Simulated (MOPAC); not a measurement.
Job for MOPAC: PM7 on CHF3 (SMILES FC(F)F), a point of a bond scan (R = 1.206 Å).

```
PM7 1SCF PRECISE CHARGE=0 THREADS=1
CHF3

F      1.00311023 1    -0.52406810 1    -0.05845877 1
C      0.00642121 1     0.02741019 1     0.33826931 1
F     -1.05857462 1    -0.68586080 1    -0.05315646 1
F     -0.06256475 1     1.24010295 1    -0.22812539 1
H      0.02704591 1     0.11545069 1     1.42477780 1
```

Program output:

```
*******************************************************************************
 **                                                                           **
 **                              MOPAC v23.2.5                                **
 **                                                                           **
 *******************************************************************************
 ** MOPAC's Digital Object Identifier: https://doi.org/10.5281/zenodo.6511958 **
 **                                                                           **
 ** Please cite the open-source release paper for use of this MOPAC version:  **
 ** J. E. Moussa and J. J. P. Stewart (2026)                                  **
 ** MOPAC: An open-source semiempirical molecular orbital program             **
 ** J. Open Source Softw., 11(119), 8025, https://doi.org/10.21105/joss.08025 **
 *******************************************************************************

                              PM7 CALCULATION RESULTS

 *******************************************************************************
 *  PM7        - The PM7 Hamiltonian to be used
 *
 *
 *
 *                 CHARGE ON SYSTEM = 0
 *
 *
 *
 *  PRECISE    - TIGHTER CRITERIA TO BE USED
 *  1SCF       - DO 1 SCF AND THEN STOP
 *  THREADS=1  - MULTI-THREADING NOT USED
 *  T=         - A TIME OF 172800.0 SECONDS REQUESTED
 *  DUMP=N     - RESTART FILE WRITTEN EVERY 7200.0 SECONDS REQUESTED
 *******************************************************************************
PM7 1SCF PRECISE CHARGE=0 THREADS=1
 CHF3

   ATOM   CHEMICAL          X               Y               Z
  NUMBER   SYMBOL      (ANGSTROMS)     (ANGSTROMS)     (ANGSTROMS)

     1       F          1.00311023  *  -0.52406810  *  -0.05845877  *
     2       C          0.00642121  *   0.02741019  *   0.33826931  *
     3       F         -1.05857462  *  -0.68586080  *  -0.05315646  *
     4       F         -0.06256475  *   1.24010295  *  -0.22812539  *
     5       H          0.02704591  *   0.11545069  *   1.42477780  *



          CARTESIAN COORDINATES

    NO.       ATOM           X           Y           Z

     1         F          1.0031     -0.5241     -0.0585
     2         C          0.0064      0.0274      0.3383
     3         F         -1.0586     -0.6859     -0.0532
     4         F         -0.0626      1.2401     -0.2281
     5         H          0.0270      0.1155      1.4248

 General Reference for PM7:
 "Optimization of Parameters for Semiempirical Methods VI: More Modifications to the
 NDDO Approximations and Re-optimization of Parameters", J. J. P. Stewart, J. Mol. Mod., 1:32, 19 (2013)
 https://link.springer.com/article/10.1007/s00894-012-1667-x

           Empirical Formula: C H F3  =     5 atoms



      MOLECULAR POINT GROUP   :   Cs


      RHF CALCULATION, NO. OF DOUBLY OCCUPIED LEVELS = 13


 -------------------------------------------------------------------------------
 PM7 1SCF PRECISE CHARGE=0 THREADS=1
 CHF3



     1SCF WAS SPECIFIED, SO BFGS WAS NOT USED
     SCF FIELD WAS ACHIEVED


                              PM7 CALCULATION
                                                       MOPAC v23.2.5 Linux




          FINAL HEAT OF FORMATION =       -140.82392 KCAL/MOL =    -589.20729 KJ/MOL


          COSMO AREA              =         77.99 SQUARE ANGSTROMS
          COSMO VOLUME            =         59.48 CUBIC ANGSTROMS

          IONIZATION POTENTIAL    =         14.165743 EV
          HOMO LUMO ENERGIES (EV) =        -14.166  1.774
          NO. OF FILLED LEVELS    =         13
          MOLECULAR WEIGHT        =         70.0141         POINT GROUP:  Cs

          MOLECULAR DIMENSIONS (Angstroms)

            Atom       Atom       Distance
            F     4    F     3     2.17531
            F     1    H     5     1.88724
            H     5    F     3     1.43606


          SCF CALCULATIONS        =          1





   ATOM   CHEMICAL          X               Y               Z
  NUMBER   SYMBOL      (ANGSTROMS)     (ANGSTROMS)     (ANGSTROMS)

     1       F          1.00311023  *  -0.52406810  *  -0.05845877  *
     2       C          0.00642121  *   0.02741019  *   0.33826931  *
     3       F         -1.05857462  *  -0.68586080  *  -0.05315646  *
     4       F         -0.06256475  *   1.24010295  *  -0.22812539  *
     5       H          0.02704591  *   0.11545069  *   1.42477780  *

                             CARTESIAN COORDINATES

   1    F        1.003110230    -0.524068100    -0.058458770
   2    C        0.006421210     0.027410190     0.338269310
   3    F       -1.058574620    -0.685860800    -0.053156460
   4    F       -0.062564750     1.240102950    -0.228125390
   5    H        0.027045910     0.115450690     1.424777800


           Empirical Formula: C H F3  =     5 atoms



      MOLECULAR POINT GROUP   :   Cs


                  EIGENVALUES
 -43.58245 -41.76795 -41.59905 -25.74628 -20.23545 -19.86006 -19.50606 -17.01573
 -16.81738 -16.58119 -15.90222 -15.54897 -14.16574   1.77447   2.24954   2.86761
   3.71092


              NET ATOMIC CHARGES AND DIPOLE CONTRIBUTIONS

  ATOM NO.   TYPE          CHARGE      No. of ELECS.   s-Pop       p-Pop
    1          F          -0.174564        7.1746     1.94649     5.22808
    2          C           0.461739        3.5383     1.15065     2.38762
    3          F          -0.216609        7.2166     1.96920     5.24740
    4          F          -0.216609        7.2166     1.96920     5.24740
    5          H           0.146044        0.8540     0.85396
 DIPOLE           X         Y         Z       TOTAL
 POINT-CHG.     0.359     0.005     2.091     2.122
 HYBRID         0.039    -0.054    -0.372     0.378
 SUM            0.398    -0.050     1.720     1.766


          ATOMIC ORBITAL ELECTRON POPULATIONS

     Atom    s        px        py        pz
    1  F   1.94649   1.50404   1.81320   1.91084
    2  C   1.15065   0.71769   0.72687   0.94306
    3  F   1.96920   1.54182   1.77061   1.93498
    4  F   1.96920   1.97067   1.40177   1.87496
    5  H   0.85396

 **********************
 *                    *
 * JOB ENDED NORMALLY *
 *                    *
 **********************




 == MOPAC DONE ==
```

The run finished.

Cost: very roughly 0.020 core-seconds.
